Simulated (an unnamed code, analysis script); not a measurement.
# From energies to an anisotropy constant: EuZn2As2

Spin–orbit runs give the energy of EuZn2As2 for a few directions of the moments. Turn them into an anisotropy constant by hand, and predict a withheld direction.

Calculated with the unnamed code; LDA, PAW set soft_1 (files made for PBE).

## 1. The starting structure

The structure is trigonal, space group P-3m1 (No. 164). The conventional cell has a = 4.207 Å, b = 4.207 Å, c = 7.088 Å, α = 90.00°, β = 90.00°, γ = 120.00°. Nearest to Eu lie 6 As at 3.08 Å. Nearest to Zn lie 4 As at 2.53 to 2.59 Å. As has 4 Zn at 2.53 to 2.59 Å and 3 Eu at 3.08 Å nearest. Farther neighbours are not listed.

The cell comes from the Materials Project, a database of computed structures, and the real compound, where it exists, may take another one.

## 2. One of the runs

File input.yaml:

```yaml
crystal:
  lattice:
    - [4.2070070711, 0.0, 0.0]
    - [-2.1035035355, 3.6433749974, 0.0]
    - [0.0, 0.0, 7.0875974526]
  atoms:
    - { symbol: Eu, position: [0.0, 0.0, 0.0], spin: 6.76, spin_axis: [0.0, 0.0, 1.0] }
    - { symbol: Zn, position: [0.66666667, 0.33333333, 0.36750673] }
    - { symbol: Zn, position: [0.33333333, 0.66666667, 0.63249327] }
    - { symbol: As, position: [0.66666667, 0.33333333, 0.73305313] }
    - { symbol: As, position: [0.33333333, 0.66666667, 0.26694687] }
kpoints:
  mp_grid: { grid: [11, 11, 6] }
hamiltonian:
  xc: lda
  pseudopotentials: { kind: paw_fr, paw: { folder: soft_1 }, xc_functional: pbe }
scf:
  occupations: { method: fermi_dirac, width: 0.05 }
  max_iter: 120
  convergence: { dr2_threshold: 1.0e-08 }
  lower_state_search: "off"
basis:
  ecutwfc: 420.0
magnetization:
  noncollinear: true
  spin_orbit: true
output:
  hubbard: { sites: [{ species: Eu, l: f }] }
```

Command:

```
$ dft run input.yaml --threads 2 --pin off --max-ram 5632MiB --backend cpu --events-out ev --progress --plain --runs-dir out
```

Numbers of over 12 decimals in the logs are rounded to 6 here.

Output:

```text
Eu: projections on atomic orbitals take those of the free atom [Kr 4d10] 4f7 5s2 5p6 5d0 6s2, of charge +0.00 (hamiltonian.pseudopotentials.projection_atoms); the dataset's partial waves leave at most 1.0e-3 of an orbital's norm unspanned inside its sphere
Engine: dft, aarch64-unknown-linux-gnu
Pseudopotentials: kind: paw_fr
[...]
--- Occupation matrices: 1 shell (Löwdin-built; ε = 2.00e-2, provisional) ---
  Eu0 f_4F: site group D3d (-3m)
  Eu0 f_4F spinor Tr n = 6.8571  λ = 0.001 0.003 0.005 0.005 0.008 0.009 0.009 0.934 0.950 0.968 0.988 0.991 0.993 0.993  [7× z3 0.14 E1/2u(0.71) | 7× y(3x2-y2) 0.14 E1/2u(0.71)]
  Tr n, λ and their labels are of the run-group-symmetrised matrices; stabiliser: 12 of 24 elements of G0×{1,Θ} (closed), max defect 5.7e-15 at τ = 4.2e-3
[key lines of the parts left out:]
SCF converged after 23 iterations
Magnetization: |M| = 6.9154 μB,  M = (+0.0000, +0.0000, +6.9154) μB
Free energy (F): -24618.526807 eV
Fermi energy:    10.424745 eV
```

Elapsed: 5.2 min, on 2 threads of Arm Neoverse V2, shared host; peak memory 1.7 GiB.

## 3. The energies

The runs differ in the direction of the moments alone; energies count from the first direction, for a cell with a net spin moment of 6.92 μB.

| moments | E on 8×8×4 (meV) | E on 11×11×6 (meV) |
| --- | --- | --- |
| [001] | 0.0 | 0 |
| [100] | 0.4751 | 0.5973 |
| [120] | ? | ? |

Wanted: E on 11×11×6 for the direction «[120]».

## 4. The model

With one unique axis the lowest term is E = K₁ sin²θ, θ measured from the first direction, and it does not tell directions within the plane apart. So K₁ = 0.5973 meV a cell, and the second direction in the plane should cost the same, 0.597 meV.

## 5. In the units of magnets

The cell holds 108.6 Å³, and 1 meV/Å³ is 160.2 MJ/m³, so K₁ = 0.597/108.6 × 160.2 = 0.881 MJ/m³. One μB in 1 Å³ gives μ₀M = 11.654 T, so the spin moment makes μ₀M = 6.92/108.6 × 11.654 = 0.742 T. The field that turns the moments into the hard direction is B_A = 2K₁/M = 2 × 0.597/(6.92 × 0.05788) = 2.98 T, and the hardness parameter is κ = √(μ₀K₁)/μ₀M = √(1.2566 × 0.881)/0.742 = 1.4.

## 6. Summary of results

```json
{
 "K₁": "0.597 meV a cell",
 "predicted": "0.597 meV",
 "computed": "0.599 meV",
 "K₁ a volume": "0.881 MJ/m³"
}
```

In words: The model predicts 0.597 meV, and the run gave 0.599 meV. The difference, 0.0018 meV, is the anisotropy within the plane, or noise of the mesh. From the coarser mesh to the finer, E([100]) goes from 0.4751 to 0.5973 meV; over all meshes run it spans 0.48 to 0.60 meV. A permanent magnet needs κ > 1 at its working temperature; here κ = 1.4 without spin fluctuations and without the orbital moment. These are free energies at a smearing of 0.05 eV; extrapolated to zero smearing, E([100]) is 0.761 meV in place of 0.597. All of this holds for the ferromagnetic order; whether the real compound orders so is not tested. Energies are free energies at a smearing of 0.05 eV, and with partly filled levels differences shift, at times strongly, as the smearing goes to zero. In doubt: the program's search for lower states was switched off, so a lower magnetic state than those reached may exist.

[Logs and program files are shortened in this print: banners, set-up blocks, solver, clock and traceback lines can be left out without a mark of their own.]

[Logs are printed without paths, hosts, clocks, repeated set-up lines and the standing remarks that a program may print on its own settings, such as how far it seeks lower states.]

[Hosts, paths, dates, database ids (printed as entryN), source tags and the programs' standing remarks are cut or masked in the printed files.]
